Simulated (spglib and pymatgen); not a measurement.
Simulated powder pattern, Fe Kα, λ = 1.93735 Å (kinematic, ideal powder, no thermal factors, no anomalous dispersion; the 14 strongest lines at most, above 1 %, up to 2θ = 90°):

| 2θ (°) | I/Imax (%) |
|---|---|
| 32.19 | 21 |
| 46.17 | 100 |
| 57.40 | 6.3 |
| 67.36 | 17 |
| 76.63 | 8.9 |
| 85.55 | 38 |

Task: To which candidate does the pattern belong?
(A) ZnS, P6₃mc (No. 186), a = b = 3.8080 Å, c = 18.6787 Å, α = β = 90.00°, γ = 120.00°
(B) TmZn, Pm-3m (No. 221), a = b = c = 3.4937 Å, α = β = γ = 90.00°
(C) ZnS, P6₃mc (No. 186), a = b = 3.8089 Å, c = 12.4526 Å, α = β = 90.00°, γ = 120.00°
(D) TmZn12, I4/mmm (No. 139), a = b = 8.7457 Å, c = 5.0916 Å, α = β = γ = 90.00°

Result: B, TmZn, Pm-3m (No. 221), a = b = c = 3.4937 Å, α = β = γ = 90.00°

Other candidates: ZnS, DFT-relaxed, Materials Project mp-10281; ZnS, DFT-relaxed, Materials Project mp-9946; TmZn12, DFT-relaxed, Materials Project mp-1103916.

Coordinates from mp-2316 of the Materials Project (computed, not measured). Worked out with spglib and pymatgen to 0.01 Å.
